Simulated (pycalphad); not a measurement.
Computed with pycalphad from the COST 507 light-alloy database (1999), at 1 atm. These are 1990s assessments: newer ones move some temperatures and phases. Diffusion is slow at the low end, where real alloys seldom reach equilibrium.

Q: How does the equilibrium phase assembly of Mo-32.4Ti (wt.%) change on cooling from 3100 K to 500 K?

A: 
```csv
T (K),phases above,phases below
2480.3,LIQUID,BCC_A2 + LIQUID
2334.9,BCC_A2 + LIQUID,BCC_A2
610.6,BCC_A2,BCC_A2 + HCP_A3
```
Changes were sought between steps of 50 K, so a narrower field can be missed.

BCC_A2 is bcc; HCP_A3 is hcp.
